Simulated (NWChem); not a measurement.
Molecule: C2H4BF2N; SMILES of its parts CC#N.FBF

```xyz
10

B      0.0006     1.3405     0.4166
H     -0.0005     1.3531     1.6378
F      1.1491     1.7385    -0.1939
F     -1.1398     1.7567    -0.1963
C      0.0016    -2.9614    -0.1119
C     -0.0062    -1.5202     0.0159
N     -0.0101    -0.3753     0.1149
H     -0.8925    -3.2908    -0.6602
H      0.0057    -3.4245     0.8853
H      0.8989    -3.2792    -0.6619
```
Atoms are numbered in this order, from 1.

Computed with NWChem. Pople sets run with spherical d functions. Structure relaxed at the PBE0/def2-SVP level. Vertical excitations in the gas phase; the lowest state need not have the same character in each row.

For level PBE/6-31+G*, TDA:

```
Property                                  Value
----------------------------------------  -----
lowest excitation, singlet (eV)            5.06
lowest state with f > 0.02, singlet (eV)   5.21
orbital gap (eV)                           4.99
```

### Question
How do the values read with level PBE/6-31G*, TDA instead?

### Answer
| Item | Result |
|---|---|
| lowest excitation, singlet (eV) | 4.82 |
| lowest state with f > 0.02, singlet (eV) | 5.01 |
| orbital gap (eV) | 4.76 |
